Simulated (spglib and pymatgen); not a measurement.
Space group Pnma (No. 62); a = 12.2809 Å, b = 7.5712 Å, c = 10.0357 Å, α = 90.00°, β = 90.00°, γ = 90.00°

```json
[
 {"atom": "Cs", "site": "4c", "symmetry": ".m.", "x": "0.1811", "y": "0.2500", "z": "0.1711"},
 {"atom": "Ga", "site": "4c", "symmetry": ".m.", "x": "0.0709", "y": "0.2500", "z": "0.6924"},
 {"atom": "Br", "site": "4c", "symmetry": ".m.", "x": "0.0942", "y": "0.7500", "z": "0.4215"},
 {"atom": "Br", "site": "8d", "symmetry": "1", "x": "0.0827", "y": "0.0018", "z": "0.8318"},
 {"atom": "Br", "site": "4c", "symmetry": ".m.", "x": "0.2212", "y": "0.2500", "z": "0.5500"}
]
```

### Question
Do the factor-group analysis of the Γ-point phonons.

### Answer
Point group mmm, 24 atoms in the primitive cell, 72 modes. Γ = 11Ag + 7B1g + 11B2g + 7B3g + 7Au + 11B1u + 7B2u + 11B3u. Acoustic: B1u + B2u + B3u. IR active: 10B1u + 6B2u + 10B3u. Raman active: 11Ag + 7B1g + 11B2g + 7B3g. Silent: 7Au. (Labels as in phonopy's character tables, standard setting.)

### Question
Can this crystal be polar, piezoelectric or chiral, and how many independent tensor components has it?

### Answer
| Item | Result |
|---|---|
| Point group | mmm |
| Centre of inversion | yes |
| Chiral (Sohncke) group | no |
| Spontaneous polarisation | forbidden |
| Dielectric tensor | 3 independent; non-zero ε11, ε22, ε33 |
| Piezoelectric tensor | all zero |
| Elastic tensor | 9 independent; non-zero C11, C12, C13, C22, C23, C33, C44, C55, C66 |

(Cartesian frame: a along x, b in the xy plane; Voigt indices.)

The structure is the DFT-relaxed one (GGA, GGA+U or r2SCAN) of Materials Project entry mp-672251. (spglib and pymatgen; tolerance 0.01 Å.)
